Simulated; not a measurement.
SiH2I2, SMILES I[SiH2]I.

Geometry: B3LYP-D3(BJ)/def2-SVP. The isomer is the one that the SMILES or the coordinates give; other isomers of the formula were not compared. The def2 effective core potentials stand for the cores of I; spin–orbit coupling is left out.

Two levels are set side by side: PBE/def2-SVPD and ωB97X-V/def2-SVPD. Energy differences of separate SCF runs at the same geometry; the states with an electron removed or added have multiplicity 2 and 2. Differences are taken from unrounded values.

```csv
quantity,ωB97X-V,PBE,PBE minus ωB97X-V
vertical ionisation energy (eV),9.96,9.31,-0.65
vertical singlet–triplet gap (eV),4.98,4.15,-0.83
```
